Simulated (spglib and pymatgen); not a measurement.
## CsGeBiS₄: a form to analyse

This cell was written in a non-standard basis with a shifted origin.

```yaml
crystal:
  lattice:
    - [5.82520, 4.74936, -6.15470]
    - [6.57810, 2.48060, 0.10782]
    - [6.77700, -17.94705, -0.55913]
  atoms:
    - { symbol: Bi, position: [0.61833, 0.03103, 0.97776] }
    - { symbol: Bi, position: [0.61833, 0.91787, 0.47776] }
    - { symbol: Bi, position: [0.14009, 0.89611, 0.42652] }
    - { symbol: Bi, position: [0.14009, 0.00927, 0.92652] }
    - { symbol: Cs, position: [0.08506, 0.01280, 0.16682] }
    - { symbol: Cs, position: [0.08506, 0.00264, 0.66682] }
    - { symbol: Cs, position: [0.67336, 0.91434, 0.23746] }
    - { symbol: Cs, position: [0.67336, 0.92450, 0.73746] }
    - { symbol: Ge, position: [0.18052, 0.44054, 0.54013] }
    - { symbol: Ge, position: [0.57790, 0.48660, 0.86415] }
    - { symbol: Ge, position: [0.18052, 0.38398, 0.04013] }
    - { symbol: Ge, position: [0.57790, 0.54316, 0.36415] }
    - { symbol: S, position: [0.38289, 0.44077, 0.05059] }
    - { symbol: S, position: [0.78752, 0.30013, 0.29616] }
    - { symbol: S, position: [0.78887, 0.21453, 0.98093] }
    - { symbol: S, position: [0.97090, 0.62701, 0.10812] }
    - { symbol: S, position: [0.39892, 0.46797, 0.56357] }
    - { symbol: S, position: [0.78887, 0.39329, 0.48093] }
    - { symbol: S, position: [0.97090, 0.61675, 0.60812] }
    - { symbol: S, position: [0.35950, 0.45917, 0.84071] }
    - { symbol: S, position: [0.78752, 0.31039, 0.79616] }
    - { symbol: S, position: [0.35950, 0.00739, 0.34071] }
    - { symbol: S, position: [0.96955, 0.71261, 0.42335] }
    - { symbol: S, position: [0.37553, 0.94813, 0.85369] }
    - { symbol: S, position: [0.96955, 0.53385, 0.92335] }
    - { symbol: S, position: [0.37553, 0.48637, 0.35369] }
    - { symbol: S, position: [0.39892, 0.91975, 0.06357] }
    - { symbol: S, position: [0.38289, 0.97901, 0.55059] }
```

Determine the space group and list the independent atoms.

Monoclinic, point group 2/m, Pearson symbol mP28; the primitive cell holds 28 atoms. Sites, in one of the equivalent choices of origin:

Space group P2₁/c (No. 14); a = 6.703 Å, b = 7.031 Å, c = 19.192 Å, α = γ = 90.00°, β = 109.20°

```tsv
atom	site	symmetry	x	y	z
Cs	4e	1	0.2942	0.2551	0.0353
Ge	4e	1	0.1987	0.7217	0.1620
Bi	4e	1	0.2391	0.3066	0.2756
S	4e	1	0.0197	0.9759	0.3614
S	4e	1	0.5917	0.2551	0.4060
S	4e	1	0.0037	0.4809	0.3484
S	4e	1	0.5903	0.1606	0.2212
```

The structure is the DFT-relaxed one (GGA, GGA+U or r2SCAN) of Materials Project entry mp-553970. By spglib and pymatgen, symprec 0.01 Å.
